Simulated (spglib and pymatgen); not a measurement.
TbPRu2C in Cmcm

Space group Cmcm (No. 63); a = 3.804 Å, b = 11.028 Å, c = 7.079 Å, α = 90.00°, β = 90.00°, γ = 90.00°

```json
[
 {"atom": "Tb", "site": "4c", "symmetry": "m2m", "x": "0.0000", "y": "0.0448", "z": "0.7500"},
 {"atom": "P", "site": "4c", "symmetry": "m2m", "x": "0.0000", "y": "0.2307", "z": "0.2500"},
 {"atom": "Ru", "site": "8f", "symmetry": "m..", "x": "0.0000", "y": "0.6657", "z": "0.0536"},
 {"atom": "C", "site": "4b", "symmetry": "2/m..", "x": "0.0000", "y": "0.5000", "z": "0.0000"}
]
```

### Question
How many optical modes are there at Γ, of which symmetry, and which show in IR and Raman spectra?

### Answer
Point group mmm, 10 atoms in the primitive cell, 30 modes. Γ = 4Ag + 3B1g + B2g + 4B3g + 2Au + 6B1u + 6B2u + 4B3u. Acoustic: B1u + B2u + B3u. IR active: 5B1u + 5B2u + 3B3u. Raman active: 4Ag + 3B1g + B2g + 4B3g. Silent: 2Au. (Labels as in phonopy's character tables, standard setting.)

Structure: Materials Project mp-1080794, relaxed with DFT. By spglib and pymatgen, symprec 0.01 Å.
